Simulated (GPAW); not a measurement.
# The Ti K excitation threshold of BaTiO3 (R3m) under uniform strain

For each volume the threshold was computed as E(hole) − E(ground) plus the lowest empty eigenvalue of the hole cell (GPAW, LDA, 10-atom cell, total energies on 4×4×4 k points, the eigenvalue on 5×5×5, hole spin-paired). The values are raw, 23 eV above the value with the free atom's term for the hole's spin taken off; only their change is used. The threshold is the spectrum's zero, where absorption may be weak, not the visible edge.

| volume | ln(V/V₀) | threshold (eV) |
| --- | --- | --- |
| V × 0.94 | -0.06188 | 4970.831 |
| V × 0.97 | -0.03046 | 4970.942 |
| V × 1 | +0.00000 | 4971.039 |
| V × 1.03 | +0.02956 | ? |
| V × 1.06 | +0.05827 | 4971.203 |

Q: Fit a straight line in ln(V/V₀), give its slope, and predict the threshold at V × 1.03.

The means of the given rows are x̄ = -0.00852 and Ē = 4971.004 eV. Σ(x − x̄)(E − Ē) = 0.02418 and Σ(x − x̄)² = 0.007862, so the slope is +3.08 eV, and the line passes the given rows within 0.009 eV. At x = +0.02956 it gives 4971.004 + (+3.08) × (+0.03808) = 4971.121 eV. The run gives 4971.124 eV, a miss of -0.003 eV over a total move of +0.372 eV. The slope is the clamped-ion volume deformation potential of the lowest empty level of the hole cell on this mesh (the hole may pull it below the band edge) against the Ti 1s level, with the hole's relaxation included: the threshold rises by 0.031 eV for 1 % of expansion. The charged cell's image error also scales with the cell's size and isn't taken out.

Wall times in the study that this comes from, which may hold more runs than are used here (GPAW, LDA, BaTiO3, cutoff 500 eV), all on 4 MPI ranks of AMD EPYC 9R14 (Zen 4), shared host:

| run | atoms | k-mesh | spectrum's k-mesh | empty bands | core hole | wall time |
| --- | --- | --- | --- | --- | --- | --- |
| SCF | 5 | 6×6×6 | – | – | – | 13 s |
| core-level spectrum | 10 | 4×4×4 | 5×5×5 | 89 | FCH | 66 s |
| core-level spectrum | 10 | 4×4×4 | 5×5×5 | 85 | FCH | 62 s |
| core-level spectrum | 10 | 4×4×4 | 5×5×5 | 87 | FCH | 61 s |
| core-level spectrum | 10 | 4×4×4 | 5×5×5 | 92 | FCH | 67 s |
| core-level spectrum | 10 | 4×4×4 | 5×5×5 | 94 | FCH | 43 s |

[Hosts, paths, dates, database ids (printed as entryN), source tags and the programs' standing remarks are cut or masked in the printed files.]

[Lists of maxima count a maximum above −3 eV only where it reaches 4 % of the highest in the window and stands out from its surroundings by 2 % of it (1.5 % where it reaches 55 %); shoulders and weaker maxima are passed over, and of the rest the first, up to two pre-edge ones and the few strongest are named.]
